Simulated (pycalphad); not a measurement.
An equivalent pycalphad script:

```python
from pycalphad import Database, equilibrium, calculate, variables as v
import numpy as np
db = Database('COST507.tdb')
comps = ['AL', 'TA', 'VA']
phases = ['AL3M_D022', 'AL3TA2_H', 'AL3TA2_L', 'BCC_A2', 'FCC_A1', 'LIQUID', 'SIGMA']
eq = equilibrium(db, comps, phases, {v.X('TA'): 0.0598, v.T: np.arange(1850, 499, -50), v.P: 101325, v.N: 1}, output=['HM', 'SM'])
```

Source of the numbers: pycalphad with the COST 507 light-alloy database (1999); pressure 1 atm. These are 1990s assessments: newer ones move some temperatures and phases. Phase fractions are per mole of atoms. Kinetics are ignored, which matters at the lower temperatures.

Results at three of the temperatures:

```
T = 1800.00 K, P = 101325 Pa, N = 1 mol of atoms
G = -114907 J/mol, H = 52294 J/mol, S = 92.89 J/(mol K)  (SER reference)
chemical potentials (J/mol): Al -110576, Ta -183000
phase             fraction      x(Al)      x(Ta)
LIQUID              1.0000     0.9402     0.0598
```

```
T = 800.00 K, P = 101325 Pa, N = 1 mol of atoms
G = -37501 J/mol, H = 5993 J/mol, S = 54.37 J/(mol K)  (SER reference)
chemical potentials (J/mol): Al -30175, Ta -152676
phase             fraction      x(Al)      x(Ta)
FCC_A1              0.7618     0.9997   0.000323
AL3M_D022           0.2382     0.7500     0.2500
```

```
T = 700.00 K, P = 101325 Pa, N = 1 mol of atoms
G = -32261 J/mol, H = 3002 J/mol, S = 50.38 J/(mol K)  (SER reference)
chemical potentials (J/mol): Al -24872, Ta -148428
phase             fraction      x(Al)      x(Ta)
FCC_A1              0.7612     0.9999    0.00012
AL3M_D022           0.2388     0.7500     0.2500
```

Changes of the phase set, refined by bisection:

```
T (K)         phases above        phases below
------  ------------------  ------------------
1724.4              liquid  AL3M_D022 + liquid
934.0   AL3M_D022 + liquid     AL3M_D022 + fcc
```

Database names, with the compositions (at.%) that they take in these runs: AL3M_D022: Al 75 Ta 25. FCC_A1 is fcc.
